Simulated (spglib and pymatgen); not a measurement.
An unreduced description of a crystal follows.

```
CeZn3
1.0
   -5.87662    -6.33810    -5.30280
   -1.11989    -5.49541   -11.58148
   -0.60601    -8.62299    -8.41277
Ce Zn
4 12
Direct
  0.79790   0.43836   0.56797
  0.10536   0.43836   0.06797
  0.25716   0.93836   0.10871
  0.56462   0.93836   0.60871
  0.84123   0.43836   0.79547
  0.40149   0.93836   0.25942
  0.45926   0.43836   0.60558
  0.11887   0.93836   0.75942
  0.96103   0.43836   0.91726
  0.75549   0.93836   0.88121
  0.36878   0.43836   0.10558
  0.60703   0.43836   0.29547
  0.24365   0.43836   0.41726
  0.90326   0.93836   0.57110
  0.99374   0.93836   0.07110
  0.52129   0.93836   0.38121
```

Task: What is the symmetry of this crystal? Give space group, standard cell and sites.

Result: Orthorhombic, point group mmm, Pearson symbol oP16; the primitive cell holds 16 atoms. Sites, in one of the equivalent choices of origin:

Space group Pnma (No. 62); a = 6.532 Å, b = 4.482 Å, c = 10.140 Å, α = β = γ = 90.00°

| atom | site | symmetry | x | y | z |
|---|---|---|---|---|---|
| Ce | 4c | .m. | 0.2296 | 0.7500 | 0.1537 |
| Zn | 4c | .m. | 0.0429 | 0.2500 | 0.3829 |
| Zn | 4c | .m. | 0.4211 | 0.2500 | 0.3587 |
| Zn | 4c | .m. | 0.2328 | 0.2500 | 0.9548 |

The structure is the DFT-relaxed one (GGA, GGA+U or r2SCAN) of Materials Project entry mp-1188098. By spglib and pymatgen, symprec 0.01 Å.
